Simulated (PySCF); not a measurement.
Gas-phase reaction: 2 SiHF2 + SiH4 = 2 SiH3 + SiF4

Computed with PySCF (xtb for GFN2) and rigid-rotor harmonic-oscillator thermochemistry at 1 bar. † marks an energy on the PBE0/def2-TZVP geometry and frequencies; other levels use their own. MP2 freezes the core. Open shells (unrestricted): SiHF2 (multiplicity 2), SiH3 (multiplicity 2); the rest are closed-shell singlets. GFN2 has no spin-polarisation term. SiHF2: computed as isolated molecules; such fragments, hydroxides, amides, oligomers or adducts are transient or little studied in the gas. MP2 isn't extrapolated to the basis-set limit.

```
level              ΔH°(298 K), kJ
-----------------  --------------
BLYP/def2-TZVP†               -40
GFN2-xTB                       17
MP2/def2-SVP†                   …
MP2/def2-TZVPP†                 …
PBE/def2-SVP                  -54
PBE0/def2-SVP†                  …
r2SCAN/def2-TZVP†               …
LDA/def2-TZVP†                -58
```

Problem. Some entries are withheld; supply them.

Solution. 
- MP2/def2-SVP†, ΔH°(298 K), kJ: -83
- MP2/def2-TZVPP†, ΔH°(298 K), kJ: -73
- PBE0/def2-SVP†, ΔH°(298 K), kJ: -69
- r2SCAN/def2-TZVP†, ΔH°(298 K), kJ: -69
